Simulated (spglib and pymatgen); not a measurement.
Total pair distribution g(r) of the ideal crystal, all pairs weighted alike, broadened by a Gaussian of σ = 0.08 Å:

```json
[
 {"r (Å)": "1.3", "g(r)": "0.00"},
 {"r (Å)": "1.4", "g(r)": "0.02"},
 {"r (Å)": "1.5", "g(r)": "0.37"},
 {"r (Å)": "1.6", "g(r)": "1.91"},
 {"r (Å)": "1.7", "g(r)": "2.85"},
 {"r (Å)": "1.8", "g(r)": "1.36"},
 {"r (Å)": "1.9", "g(r)": "1.04"},
 {"r (Å)": "2.0", "g(r)": "1.26"},
 {"r (Å)": "2.1", "g(r)": "0.45"},
 {"r (Å)": "2.2", "g(r)": "0.05"},
 {"r (Å)": "2.3", "g(r)": "0.02"},
 {"r (Å)": "2.4", "g(r)": "0.22"},
 {"r (Å)": "2.5", "g(r)": "0.96"},
 {"r (Å)": "2.6", "g(r)": "1.92"},
 {"r (Å)": "2.7", "g(r)": "1.57"},
 {"r (Å)": "2.8", "g(r)": "1.04"},
 {"r (Å)": "2.9", "g(r)": "0.81"},
 {"r (Å)": "3.0", "g(r)": "0.85"},
 {"r (Å)": "3.1", "g(r)": "1.31"},
 {"r (Å)": "3.2", "g(r)": "1.13"},
 {"r (Å)": "3.3", "g(r)": "0.78"},
 {"r (Å)": "3.4", "g(r)": "0.71"},
 {"r (Å)": "3.5", "g(r)": "0.72"},
 {"r (Å)": "3.6", "g(r)": "0.74"},
 {"r (Å)": "3.7", "g(r)": "0.60"},
 {"r (Å)": "3.8", "g(r)": "0.68"},
 {"r (Å)": "3.9", "g(r)": "0.80"},
 {"r (Å)": "4.0", "g(r)": "1.06"},
 {"r (Å)": "4.1", "g(r)": "1.23"},
 {"r (Å)": "4.2", "g(r)": "1.11"},
 {"r (Å)": "4.3", "g(r)": "1.14"},
 {"r (Å)": "4.4", "g(r)": "1.19"},
 {"r (Å)": "4.5", "g(r)": "1.00"},
 {"r (Å)": "4.6", "g(r)": "0.94"},
 {"r (Å)": "4.7", "g(r)": "0.97"},
 {"r (Å)": "4.8", "g(r)": "0.86"},
 {"r (Å)": "4.9", "g(r)": "0.99"},
 {"r (Å)": "5.0", "g(r)": "1.08"},
 {"r (Å)": "5.1", "g(r)": "1.15"},
 {"r (Å)": "5.2", "g(r)": "1.10"},
 {"r (Å)": "5.3", "g(r)": "1.07"},
 {"r (Å)": "5.4", "g(r)": "1.12"},
 {"r (Å)": "5.5", "g(r)": "1.05"},
 {"r (Å)": "5.6", "g(r)": "0.89"},
 {"r (Å)": "5.7", "g(r)": "0.87"},
 {"r (Å)": "5.8", "g(r)": "0.95"},
 {"r (Å)": "5.9", "g(r)": "0.92"},
 {"r (Å)": "6.0", "g(r)": "0.98"}
]
```

Pick the candidate that matches the pair distribution.
(A) Cs3AsSe4O, P2₁/c (No. 14), a = 10.4681 Å, b = 10.5500 Å, c = 15.8684 Å, α = γ = 90.00°, β = 130.21°
(B) CsVSeO5, P2₁ (No. 4), a = 7.8963 Å, b = 7.9084 Å, c = 9.4772 Å, α = γ = 90.00°, β = 92.61°
(C) KV3(SeO6)2, P6₃ (No. 173), a = b = 7.1586 Å, c = 11.9322 Å, α = β = 90.00°, γ = 120.00°

B, CsVSeO5, P2₁ (No. 4), a = 7.8963 Å, b = 7.9084 Å, c = 9.4772 Å, α = γ = 90.00°, β = 92.61°

Other candidates: Cs3AsSe4O, DFT-relaxed, Materials Project mp-1203613; KV3(SeO6)2, DFT-relaxed, Materials Project mp-541520.

The structure is the DFT-relaxed one (GGA, GGA+U or r2SCAN) of Materials Project entry mp-1201217. (spglib and pymatgen; tolerance 0.01 Å.)
